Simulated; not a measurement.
# How fast states decay through KLaSeS

A new crystal, KLaSeS: structure, gap and complex bands. It is built by putting K for Li, Se for O in the LiLaSO structure of space group P4/nmm, with the volume rescaled by atomic radii. The parent structure comes from the Materials Project.

Program: an electronic-structure code. Level of theory: PBE DFT, plane waves, PAW files, in the first sound run; inputs show where later runs differ. Results are calculated unless marked as measured.

Most raw output is cut from this account.

The structure was built from a prototype and need not be the compound's stable phase.

### Step 1. Starting point

The structure is tetragonal, space group P4/nmm (No. 129). The conventional cell has a = 4.558 Å, b = 4.558 Å, c = 9.944 Å, α = 90.00°, β = 90.00°, γ = 90.00°. Nearest to K lie 4 S at 2.79 Å. La has 4 Se at 2.68 Å nearest. Nearest to S lie 4 K at 2.79 Å. Nearest to Se lie 4 La at 2.68 Å. It derives from LiLaSO. K for Li, Se for O in the LiLaSO structure of space group P4/nmm. Farther neighbours and most contacts between anions are not listed.

Coordinates:

```cif
data_structure
_symmetry_space_group_name_H-M 'P4/nmm:1'
_symmetry_Int_Tables_number 129
_cell_length_a 4.5585
_cell_length_b 4.5585
_cell_length_c 9.9436
_cell_angle_alpha 90.000
_cell_angle_beta 90.000
_cell_angle_gamma 90.000
_cell_volume 206.63
loop_
_atom_site_label
_atom_site_type_symbol
_atom_site_symmetry_multiplicity
_atom_site_Wyckoff_symbol
_atom_site_fract_x
_atom_site_fract_y
_atom_site_fract_z
_atom_site_occupancy
K1 K 2 b 0.50000 0.50000 0.50000 1
La1 La 2 c 0.00000 0.50000 0.85822 1
S1 S 2 c 0.50000 0.00000 0.66124 1
Se1 Se 2 a 0.00000 0.00000 0.00000 1
```

### Step 2. Cell and atoms at rest

The substituted atoms don't fit the parent's cell, so cell and atoms relax together. A small smearing keeps the run stable in case the gap closes on the way.

Input file input.yaml:

```yaml
crystal:
  lattice:
    - [4.5584802539, 0.0, 0.0]
    - [0.0, 4.5584802539, 0.0]
    - [0.0, 0.0, 9.9436260907]
  atoms:
    - { symbol: K, position: [0.5, 0.5, 0.5] }
    - { symbol: K, position: [0.0, 0.0, 0.5] }
    - { symbol: La, position: [0.0, 0.5, 0.858217] }
    - { symbol: La, position: [0.5, 0.0, 0.141783] }
    - { symbol: S, position: [0.5, 0.0, 0.661238] }
    - { symbol: S, position: [0.0, 0.5, 0.338762] }
    - { symbol: Se, position: [0.0, 0.0, 0.0] }
    - { symbol: Se, position: [0.5, 0.5, 0.0] }
kpoints:
  mp_grid: { grid: [6, 6, 2] }
scf:
  occupations: { method: gaussian, width: 0.03 }
hamiltonian:
  xc: pbe
output:
  forces: true
  stress: true
relax:
  f_tol: 0.02
  max_steps: 60
  cell: {}
```

The run is started by

```sh
$ dft run input.yaml --threads 2 --pin off --max-ram 4096MiB --backend cpu --events-out ev --progress --plain --runs-dir out
```

Run time: 20 s. Hardware: 2 threads of AMD EPYC 9R45, shared host; peak memory 0.73 GiB.

Step by step:

| step | energy less that of the first step (eV) | largest force component (eV/Å) | pressure (GPa) | volume (Å³) |
| --- | --- | --- | --- | --- |
| 1 | 0.0000 | 4.1712 | 15.29 | 206.63 |
| 2 | -2.2078 | 1.0191 | 4.59 | 222.32 |
| 3 | -2.3237 | 0.9638 | 3.60 | 226.94 |
| 4 | -2.6267 | 0.0856 | 0.51 | 240.14 |
| 5 | -2.6398 | 0.0409 | 0.32 | 243.25 |
| 6 | -2.6427 | 0.0161 | 0.04 | 245.50 |
| 7 | -2.6428 | 0.0022 | 0.00 | 245.67 |
| 8* | -2.6451 | 0.0017 | 0.02 | 245.67 |

Relaxation steps marked * repeat the geometry before them on a plane-wave basis chosen anew for their cell, so energy and pressure can jump there.

Forces are held to the 16 operations that the run works with; a distortion that breaks them can't arise in this run.

| conventional cell, symmetrised | before | after | change |
| --- | --- | --- | --- |
| a (Å) | 4.558 | 4.781 | +4.9 % |
| b (Å) | 4.558 | 4.781 | +4.9 % |
| c (Å) | 9.944 | 10.748 | +8.1 % |
| volume (Å³/atom) | 25.83 | 30.71 | +18.9 % |

The atoms that moved most (Å, as changes of fractional coordinates times the final cell):

| atom | dx | dy | dz | length |
| --- | --- | --- | --- | --- |
| S6 | 0.000 | 0.000 | -0.289 | 0.289 |
| S5 | 0.000 | 0.000 | 0.289 | 0.289 |
| La3 | 0.000 | 0.000 | -0.132 | 0.132 |
| La4 | 0.000 | 0.000 | 0.132 | 0.132 |

This step gave:

```yaml
free_energy: -28328.5866 eV
fermi_energy: 7.255 eV
pressure: 0.01950 GPa
```

The largest force component on a free atom ends at 0.0017 eV/Å.

### Step 3. Band edges

The energy window and the wavevectors of the next steps follow from the band edges, so these are searched first, off the mesh as well.

Input file input.yaml:

```yaml
crystal:
  lattice:
    - [4.7808869709, 0.0, 0.0]
    - [0.0, 4.7808869709, 0.0]
    - [0.0, 0.0, 10.7482695025]
  atoms:
    - { symbol: K, position: [0.5, 0.5, 0.5] }
    - { symbol: K, position: [0.0, 0.0, 0.5] }
    - { symbol: La, position: [0.0, 0.5, 0.8459137175] }
    - { symbol: La, position: [0.5, 0.0, 0.1540862825] }
    - { symbol: S, position: [0.5, 0.0, 0.6881397307] }
    - { symbol: S, position: [0.0, 0.5, 0.3118602693] }
    - { symbol: Se, position: [0.0, 0.0, 0.0] }
    - { symbol: Se, position: [0.5, 0.5, 0.0] }
kpoints:
  mp_grid: { grid: [6, 6, 4] }
  band_path: { path: [VBM, CBM], npoints: 30 }
scf:
  occupations: { method: fixed }
hamiltonian:
  xc: pbe
output:
  eigenvalues: true
  write_potential: true
  write_density: true
  volumetric_format: npy
```

Elapsed: 18 s, on 2 threads; peak memory 0.71 GiB; 36 s of CPU time.

This step gave:

```
free energy         : -28328.5867 eV
Fermi energy        : 6.469 eV
gap on the k-mesh   : 1.514 eV
gap on path         : 1.487 eV, by band count; negative where bands overlap
direct gap on path  : 1.574 eV
edge places on path : 0, 0.5132 1/A along the path
```

Electronic bands along the path, in eV, zero at the Fermi level (highest filled level under fixed occupations); # counts the bands kept:

| point | #9 | #10 | #11 | #12 | #13 | #14 | #15 | #16 |
| --- | --- | --- | --- | --- | --- | --- | --- | --- |
| VBM | -0.96 | -0.96 | -0.76 | 0.02 | 1.91 | 1.99 | 2.25 | 2.25 |
| halfway | -1.02 | -0.85 | -0.64 | -0.03 | 1.77 | 2.04 | 2.14 | 2.22 |
| CBM | -0.90 | -0.75 | -0.06 | -0.06 | 1.51 | 1.75 | 2.02 | 2.14 |

The searched edges give 1.49 eV, under the 1.51 eV of the mesh, which misses an edge.

### Step 4. Decaying states in the gap

This step: PBE DFT, plane waves, PAW files; complex bands by layer matching along the plane's normal.

The same crystal is laid in a cell whose first two vectors span the (001) plane (indices of the standard conventional cell, whose axes can be ordered otherwise than in the bulk input). At fixed energy and wavevector in the plane the solver finds all kz, real and complex. A few wavevectors are listed, (0, 0), (0.2682, 0.2682) and (0.5, 0) in units of the plane's reciprocal vectors; the slowest state needn't be among them.

input.yaml, as its differences from that of step 3:

```diff
@@ -2,5 +2,5 @@
   lattice:
-    - [4.7808869709, 0.0, 0.0]
-    - [0.0, 4.7808869709, 0.0]
-    - [0.0, 0.0, 10.7482695025]
+    - [4.780886971, 0.0, 0.0]
+    - [0.0, 4.780886971, 0.0]
+    - [0.0, 0.0, 10.748269502]
   atoms:
@@ -15,4 +15,3 @@
 kpoints:
-  mp_grid: { grid: [6, 6, 4] }
-  band_path: { path: [VBM, CBM], npoints: 30 }
+  mp_grid: { grid: [6, 6, 2] }
 scf:
@@ -23,4 +22,6 @@
   eigenvalues: true
-  write_potential: true
-  write_density: true
-  volumetric_format: npy
+  transmission:
+    leads: [[0, 0]]
+    kpoints: [[0.0, 0.0], [0.2682, 0.2682], [0.5, 0.0]]
+    e_range: [-1.0, 2.49]
+    de: 0.07
```

Run time: 20 s. Hardware: 2 threads; peak memory 0.98 GiB; 38 s of CPU time.

A gap read on the k-mesh alone can miss the band edges.

Numbers from this step:

| Property | Result |
| --- | --- |
| free energy | -28328.5866 eV |
| gap on the k-mesh | 1.570 eV |
| level to which the leads are filled | 0.7850 eV from the Fermi level |
| decay constant at the filling level, zone centre | 0.2787 Å⁻¹ |
| decay constant at the filling level, slowest listed point | 0.2787 Å⁻¹ |

K parallel (0, 0); values up to 1.5 1/Å, a degenerate pair printed once or twice; energies at which all values exceed this have no row. The Im kz of the slowest decaying states by energy, zero at the highest filled level on the SCF mesh:

| energy (eV) | decay 1 (Å⁻¹) | decay 2 (Å⁻¹) | decay 3 (Å⁻¹) | decay 4 (Å⁻¹) |
| --- | --- | --- | --- | --- |
| -1.0000 | 0.532 | 0.606 | 0.869 | 0.934 |
| -0.7200 | 0.190 | 0.505 | 0.599 | 0.848 |
| -0.5100 | 0.123 | 0.255 | 0.482 | 0.592 |
| -0.2300 | 0.203 | 0.239 | 0.447 | 0.578 |
| -0.0200 | 0.134 | 0.238 | 0.415 | 0.566 |
| 0.2600 | 0.281 | 0.356 | 0.372 | 0.546 |
| 0.4700 | 0.305 | 0.440 | 0.529 | 0.735 |
| 0.7500 | 0.279 | 0.502 | 0.505 | 0.697 |
| 1.0300 | 0.238 | 0.469 | 0.567 | 0.640 |
| 1.2400 | 0.190 | 0.439 | 0.600 | 0.715 |
| 1.5200 | 0.384 | 0.588 | 0.681 | 0.875 |
| 1.7300 | 0.321 | 0.572 | 0.655 | 0.851 |
| 2.0100 | 0.143 | 0.531 | 0.618 | 0.961 |
| 2.2200 | 0.149 | 0.151 | 0.451 | 0.590 |

K parallel (0.2682, 0.2682); values up to 1.5 1/Å, a degenerate pair printed once or twice; energies at which all values exceed this have no row. The Im kz of the slowest decaying states by energy, zero at the highest filled level on the SCF mesh:

| energy (eV) | decay 1 (Å⁻¹) | decay 2 (Å⁻¹) | decay 3 (Å⁻¹) | decay 4 (Å⁻¹) |
| --- | --- | --- | --- | --- |
| -1.0000 | 0.276 | 0.334 | 0.858 | 0.961 |
| -0.7200 | 0.235 | 0.238 | 0.393 | 0.862 |
| -0.5100 | 0.312 | 0.326 | 0.371 | 0.417 |
| -0.2300 | 0.358 | 0.381 | 0.393 | 0.430 |
| -0.0200 | 0.242 | 0.375 | 0.410 | 0.455 |
| 0.2600 | 0.385 | 0.438 | 0.441 | 0.481 |
| 0.4700 | 0.385 | 0.453 | 0.500 | 0.513 |
| 0.7500 | 0.379 | 0.468 | 0.553 | 0.573 |
| 1.0300 | 0.364 | 0.484 | 0.56 | 0.614 |
| 1.2400 | 0.348 | 0.497 | 0.533 | 0.636 |
| 1.5200 | 0.318 | 0.401 | 0.594 | 0.653 |
| 1.7300 | 0.283 | 0.325 | 0.599 | 0.652 |
| 2.0100 | 0.190 | 0.205 | 0.560 | 0.619 |
| 2.2200 | 0.177 | 0.179 | 0.463 | 0.555 |

K parallel (0.5, 0); values up to 1.5 1/Å, a degenerate pair printed once or twice; energies at which all values exceed this have no row. Im kz of the slowest decaying states against energy, zero at the highest filled level on the SCF mesh:

| energy (eV) | decay 1 (Å⁻¹) | decay 2 (Å⁻¹) | decay 3 (Å⁻¹) | decay 4 (Å⁻¹) |
| --- | --- | --- | --- | --- |
| -1.00 | 0.101 | 0.370 | 0.551 | 1.12 |
| -0.86 | 0.0199 | 0.0199 | 0.290 | 0.595 |
| -0.72 | 0.233 | 0.233 | 0.426 | 0.612 |
| -0.58 | 0.298 | 0.476 | 0.618 | 1.22 |
| -0.44 | 0.339 | 0.339 | 0.506 | 0.619 |
| -0.30 | 0.369 | 0.527 | 0.616 | 1.21 |
| -0.16 | 0.392 | 0.541 | 0.610 | 0.610 |
| -0.02 | 0.411 | 0.551 | 0.602 | 1.19 |
| 0.12 | 0.428 | 0.558 | 0.591 | 1.18 |
| 0.26 | 0.443 | 0.563 | 0.578 | 1.11 |
| 0.40 | 0.458 | 0.560 | 0.566 | 0.566 |
| 0.54 | 0.479 | 0.533 | 0.567 | 1.04 |
| 0.68 | 0.502 | 0.502 | 0.566 | 1.01 |
| 0.75 | 0.499 | 0.565 | 0.992 | 1.32 |
| 0.89 | 0.492 | 0.563 | 0.965 | 1.34 |
| 1.03 | 0.483 | 0.559 | 0.938 | 1.38 |
| 1.17 | 0.473 | 0.553 | 0.911 | 1.50 |
| 1.31 | 0.460 | 0.547 | 0.884 | 1.43 |
| 1.45 | 0.444 | 0.539 | 0.856 | 1.32 |
| 1.59 | 0.424 | 0.529 | 0.826 | 1.25 |
| 1.73 | 0.397 | 0.518 | 0.795 | 1.20 |
| 1.87 | 0.357 | 0.504 | 0.760 | 1.14 |
| 2.01 | 0.264 | 0.264 | 0.485 | 0.718 |
| 2.15 | 0.262 | 0.262 | 0.290 | 0.454 |
| 2.29 | 0.273 | 0.294 | 0.294 | 0.730 |
| 2.43 | 0.260 | 0.409 | 0.409 | 0.460 |

At the listed wavevectors the last open channel is at -0.65 eV and the next at +1.52 eV on the grid, wider than the gap, since narrow bands can fall between grid energies. At +0.75 eV, the grid energy nearest the filling level (the middle of the gap on the SCF mesh), the slowest state at the listed wavevectors decays with κ = 0.279 Å⁻¹, its amplitude falling by e over 3.6 Å. Through 1 nm of this crystal that state's transmission falls by exp(−2 × 0.279 Å⁻¹ × 10 Å) = 0.0038.

### Step 5. Decay over the two-dimensional zone

The listed points could miss the slowest state, so one energy near mid-gap is solved on a mesh of 10×10.

input.yaml, as its differences from that of step 4:

```diff
@@ -22,6 +22,2 @@
   eigenvalues: true
-  transmission:
-    leads: [[0, 0]]
-    kpoints: [[0.0, 0.0], [0.2682, 0.2682], [0.5, 0.0]]
-    e_range: [-1.0, 2.49]
-    de: 0.07
+  transmission: { leads: [[0, 0]], kmesh: [10, 10], e_range: [0.74, 0.75], de: 0.05 }
```

Run time: 16 s. Hardware: 2 threads; peak memory 1.1 GiB.

This step gave:

```yaml
least_decay_constant_on_the_mesh: 0.2798 Å⁻¹
```

Slowest decay constant (1/Å; 0 where a channel is open) over k1 and k2. At 0.7400 eV from the Fermi level.

Values, 10 rows by 10 columns:
```
0.509 0.495 0.496 0.461 0.430 0.431 0.430 0.461 0.496 0.495
0.496 0.496 0.427 0.365 0.346 0.349 0.346 0.365 0.427 0.496
0.472 0.461 0.365 0.345 0.371 0.345 0.371 0.345 0.365 0.461
0.520 0.430 0.346 0.371 0.321 0.296 0.321 0.371 0.346 0.430
0.499 0.431 0.349 0.345 0.296 0.280 0.296 0.345 0.349 0.431
0.520 0.430 0.346 0.371 0.321 0.296 0.321 0.371 0.346 0.430
0.472 0.461 0.365 0.345 0.371 0.345 0.371 0.345 0.365 0.461
0.496 0.496 0.427 0.365 0.346 0.349 0.346 0.365 0.427 0.496
0.509 0.495 0.496 0.461 0.430 0.431 0.430 0.461 0.496 0.495
0.525 0.509 0.496 0.472 0.520 0.499 0.520 0.472 0.496 0.509
```
Columns: k1 (b1) from -0.5 to 0.4; rows upwards: k2 (b2) from -0.5 to 0.4.

The least value on the mesh is 0.280 Å⁻¹ at +0.74 eV. At that energy the listed points give about 0.280 Å⁻¹ by interpolation, so the mesh holds no clearly slower state.

### Step 6. Band edges at another level, cutoff 500 eV

This step: r2SCAN DFT, plane waves, PAW files.

The edges again with r2SCAN, at the same atoms. Against that run the cutoff is 500 eV against 420.

input.yaml, as its differences from that of step 5:

```diff
@@ -2,5 +2,5 @@
   lattice:
-    - [4.780886971, 0.0, 0.0]
-    - [0.0, 4.780886971, 0.0]
-    - [0.0, 0.0, 10.748269502]
+    - [4.7808869709, 0.0, 0.0]
+    - [0.0, 4.7808869709, 0.0]
+    - [0.0, 0.0, 10.7482695025]
   atoms:
@@ -15,3 +15,4 @@
 kpoints:
-  mp_grid: { grid: [6, 6, 2] }
+  mp_grid: { grid: [6, 6, 4] }
+  band_path: { path: [VBM, CBM], npoints: 30 }
 scf:
@@ -19,5 +20,4 @@
 hamiltonian:
-  xc: pbe
+  xc: r2scan
 output:
   eigenvalues: true
-  transmission: { leads: [[0, 0]], kmesh: [10, 10], e_range: [0.74, 0.75], de: 0.05 }
```

The job ended after 33 s (2 threads; peak memory 1.1 GiB; 66 s of CPU time).

This step gave:

* free energy: -28394.7103 eV
* Fermi energy: 6.324 eV
* gap on the k-mesh: 1.799 eV
* gap on path: 1.773 eV, by band count; negative where bands overlap
* direct gap on path: 1.865 eV
* edge places on path: 0, 0.5139 1/A along the path

The electronic bands at the labelled points (eV, zero at the Fermi level (highest filled level under fixed occupations); # counts the bands kept):

| point | #9 | #10 | #11 | #12 | #13 | #14 | #15 | #16 |
| --- | --- | --- | --- | --- | --- | --- | --- | --- |
| VBM | -1.04 | -1.02 | -0.82 | 0.02 | 2.17 | 2.28 | 2.68 | 2.69 |
| halfway | -1.09 | -0.86 | -0.70 | -0.03 | 2.04 | 2.35 | 2.55 | 2.63 |
| CBM | -0.99 | -0.80 | -0.07 | -0.07 | 1.80 | 2.03 | 2.41 | 2.61 |

The searched edges give 1.77 eV, under the 1.80 eV of the mesh, which misses an edge.

Between step 3 and this run (r2SCAN and cutoff 500 eV) the value for the gap on path moves from 1.49 eV to 1.77 eV.

### Step 7. Complex bands at another level, cutoff 500 eV

This step: r2SCAN DFT, plane waves, PAW files; complex bands by layer matching along the plane's normal.

The complex bands at that level, over its own gap, at (0, 0) and (0.2682, 0.2682).

input.yaml, as its differences from that of step 6:

```diff
@@ -2,5 +2,5 @@
   lattice:
-    - [4.7808869709, 0.0, 0.0]
-    - [0.0, 4.7808869709, 0.0]
-    - [0.0, 0.0, 10.7482695025]
+    - [4.780886971, 0.0, 0.0]
+    - [0.0, 4.780886971, 0.0]
+    - [0.0, 0.0, 10.748269502]
   atoms:
@@ -15,4 +15,3 @@
 kpoints:
-  mp_grid: { grid: [6, 6, 4] }
-  band_path: { path: [VBM, CBM], npoints: 30 }
+  mp_grid: { grid: [6, 6, 2] }
 scf:
@@ -23 +22,6 @@
   eigenvalues: true
+  transmission:
+    leads: [[0, 0]]
+    kpoints: [[0.0, 0.0], [0.2682, 0.2682]]
+    e_range: [-1.0, 2.77]
+    de: 0.08
```

Elapsed: 24 s, on 2 threads; peak memory 1.5 GiB; 48 s of CPU time.

Numbers from this step:

- gap on the k-mesh: 1.834 eV
- level to which the leads are filled: 0.9168 eV from the Fermi level
- decay constant at the filling level, zone centre: 0.3027 Å⁻¹
- decay constant at the filling level, slowest listed point: 0.3027 Å⁻¹

K parallel (0, 0); values up to 1.5 1/Å, a degenerate pair printed once or twice; energies at which all values exceed this have no row. The Im kz of the slowest decaying states by energy, zero at the highest filled level on the SCF mesh:

| energy (eV) | decay 1 (Å⁻¹) | decay 2 (Å⁻¹) | decay 3 (Å⁻¹) | decay 4 (Å⁻¹) |
| --- | --- | --- | --- | --- |
| -1.00 | 0.550 | 0.626 | 0.878 | 0.953 |
| -0.84 | 0.175 | 0.536 | 0.623 | 0.867 |
| -0.60 | 0.113 | 0.266 | 0.512 | 0.616 |
| -0.44 | 0.177 | 0.281 | 0.494 | 0.611 |
| -0.28 | 0.218 | 0.265 | 0.475 | 0.604 |
| -0.04 | 0.0915 | 0.263 | 0.441 | 0.592 |
| 0.12 | 0.288 | 0.312 | 0.413 | 0.582 |
| 0.28 | 0.322 | 0.371 | 0.388 | 0.572 |
| 0.52 | 0.335 | 0.461 | 0.555 | 0.750 |
| 0.68 | 0.324 | 0.497 | 0.542 | 0.730 |
| 0.92 | 0.303 | 0.521 | 0.546 | 0.695 |
| 1.08 | 0.284 | 0.504 | 0.582 | 0.661 |
| 1.24 | 0.260 | 0.486 | 0.621 | 0.744 |
| 1.48 | 0.211 | 0.455 | 0.616 | 0.717 |
| 1.64 | 0.159 | 0.430 | 0.610 | 0.698 |
| 1.80 | 0.400 | 0.601 | 0.678 | 0.858 |
| 2.04 | 0.0378 | 0.340 | 0.584 | 0.647 |
| 2.20 | 0.136 | 0.275 | 0.568 | 0.624 |
| 2.36 | 0.123 | 0.168 | 0.545 | 0.599 |
| 2.60 | 0.0165 | 0.178 | 0.479 | 0.560 |
| 2.76 | 0.275 | 0.283 | 0.406 | 0.466 |

K parallel (0.2682, 0.2682); values up to 1.5 1/Å, a degenerate pair printed once or twice; energies at which all values exceed this have no row. The Im kz of the slowest decaying states by energy, zero at the highest filled level on the SCF mesh:

| energy (eV) | decay 1 (Å⁻¹) | decay 2 (Å⁻¹) | decay 3 (Å⁻¹) | decay 4 (Å⁻¹) |
| --- | --- | --- | --- | --- |
| -1.00 | 0.324 | 0.338 | 0.869 | 0.979 |
| -0.76 | 0.258 | 0.269 | 0.416 | 0.873 |
| -0.44 | 0.343 | 0.366 | 0.410 | 0.437 |
| -0.20 | 0.376 | 0.402 | 0.406 | 0.447 |
| -0.04 | 0.297 | 0.389 | 0.426 | 0.464 |
| 0.04 | 0.207 | 0.393 | 0.435 | 0.472 |
| 0.36 | 0.403 | 0.462 | 0.493 | 0.496 |
| 0.60 | 0.403 | 0.477 | 0.517 | 0.558 |
| 0.92 | 0.396 | 0.490 | 0.604 | 0.615 |
| 1.16 | 0.386 | 0.501 | 0.571 | 0.648 |
| 1.40 | 0.370 | 0.515 | 0.534 | 0.674 |
| 1.72 | 0.341 | 0.416 | 0.598 | 0.699 |
| 1.96 | 0.310 | 0.336 | 0.606 | 0.706 |
| 2.20 | 0.255 | 0.270 | 0.599 | 0.691 |
| 2.52 | 0.235 | 0.392 | 0.476 | 0.603 |
| 2.76 | 0.0380 | 0.0578 | 0.121 | 0.341 |

At the listed wavevectors the last open channel is at -0.76 eV and the next at +1.80 eV on the grid, wider than the gap, since narrow bands can fall between grid energies. At +0.92 eV, the grid energy nearest the filling level (the middle of the gap on the SCF mesh), the slowest state at the listed wavevectors decays with κ = 0.303 Å⁻¹, its amplitude falling by e over 3.3 Å; the first such run, plane (001), gave 0.279 Å⁻¹ over as many of its listed wavevectors.

### Step 8. A repeat with changed settings

This step: PBE DFT, plane waves, PAW files; complex bands by layer matching along the plane's normal; changed: accuracy = [1, 2], scf.max_iter = 100.

This run repeats an earlier one, its twin (the complex run, plane (001)), with two settings changed (scf.max_iter, accuracy; files written aside). The setting was drawn as a possible misstep, on purpose. Where the input is shown as a difference, that is against the step before, not the twin.

input.yaml, as its differences from that of step 7:

```diff
@@ -18,4 +18,5 @@
   occupations: { method: fixed }
+  max_iter: 100
 hamiltonian:
-  xc: r2scan
+  xc: pbe
 output:
@@ -24,4 +25,5 @@
     leads: [[0, 0]]
-    kpoints: [[0.0, 0.0], [0.2682, 0.2682]]
-    e_range: [-1.0, 2.77]
-    de: 0.08
+    kpoints: [[0.0, 0.0], [0.2682, 0.2682], [0.5, 0.0]]
+    e_range: [-1.0, 2.49]
+    de: 0.07
+accuracy: [1, 2]
```

Elapsed: 0.02 s, on 2 threads; peak memory 0.031 GiB.

The run ended with an error.

The program's message: “Error: YAML parse error: error: line 29 column 11: expected string scalar”

The change that led to it: accuracy = [1, 2].

### Step 9. Summary of results

| Item | Value |
| --- | --- |
| band gap | 1.49 eV |
| least decay constant at mid-gap, normal to (001) | 0.279 Å⁻¹ |
| least decay constant on a mesh, normal to (001) | 0.280 Å⁻¹ |
| least decay constant, r2SCAN | 0.303 Å⁻¹ |

With PBE, the slowest decay at the wavevectors tried is κ = 0.279 Å⁻¹, normal to (001). Through such a film the transmission near mid-gap falls as exp(−2κd), a factor of ten every 4.1 Å. A free electron under a barrier of half the gap would need a mass of 0.40 mₑ to decay at this rate. With r2SCAN the gap goes from 1.49 to 1.77 eV and the decay constant, over the first 2 listed wavevectors, from 0.279 to 0.303 Å⁻¹. The compound is made up by substitution; its stability against other phases and against distortions of the cell's symmetry was not tested. A semilocal functional narrows gaps, so real decay constants are likely larger.

[Logs are printed without paths, hosts, clocks, repeated set-up lines and the standing remarks that a program may print on its own settings, such as how far it seeks lower states.]

[Hosts, paths, dates, database ids (printed as entryN), source tags and the programs' standing remarks are cut or masked in the printed files.]

[New means built here by substitution; the compound itself may be known and measured.]
